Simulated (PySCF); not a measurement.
Gas-phase reaction: 6 GeHCl₃ → 4 GeCl₄ + Ge₂H₆ + Cl₂

Computed with PySCF and rigid-rotor harmonic-oscillator thermochemistry at 1 bar. † marks an energy on the PBE0/def2-TZVP geometry and frequencies; other levels use their own. MP2 and CCSD(T) freeze the core. 6-31G* has spherical d functions here. All species are closed-shell singlets. B3LYP is the form with VWN-RPA correlation. Ge: all electrons, no relativistic terms. MP2 isn't extrapolated to the basis-set limit; its ΔH°(298 K) is 328.7 kJ in def2-SVP and 323.7 kJ in def2-TZVPP. CCSD(T) isn't extrapolated to the basis-set limit; its ΔH°(298 K) is 314.2 kJ in def2-SVP and 311.9 kJ in def2-TZVPP. The harmonic model lacks anharmonicity and excited electronic states, which grow with temperature; levels with a mode under 35 cm⁻¹ are left out. Internal rotation in Ge₂H₆ is treated as a harmonic vibration of one conformer, which makes the entropy rough.

ΔH° and ΔS° at 298 K: B3LYP/6-31G* 328 kJ, -58 J/K; CCSD(T)/def2-SVP† 314 kJ, -59 J/K; MP2/def2-SVP† 329 kJ, -59 J/K; PBE/def2-TZVP† 297 kJ, -59 J/K; PBE0/def2-QZVP† 314 kJ, -59 J/K; PBE0/def2-SVP† 327 kJ, -59 J/K.

Problem. With the heat capacities included, give log10 K (1 bar) at 800, 1400, 1600, 1800, 2000 K from B3LYP/6-31G*, CCSD(T)/def2-SVP†, MP2/def2-SVP†, PBE/def2-TZVP†, PBE0/def2-QZVP†, PBE0/def2-SVP†.

Solution. 
```tsv
T (K)	B3LYP/6-31G*	CCSD(T)/def2-SVP†	MP2/def2-SVP†	PBE/def2-TZVP†	PBE0/def2-QZVP†	PBE0/def2-SVP†
800	-24.3	-23.4	-24.3	-22.3	-23.4	-24.2
1400	-14.9	-14.4	-15.0	-13.8	-14.4	-14.9
1600	-13.4	-12.9	-13.4	-12.4	-12.9	-13.3
1800	-12.1	-11.8	-12.2	-11.3	-11.7	-12.1
2000	-11.1	-10.8	-11.2	-10.4	-10.8	-11.1
```
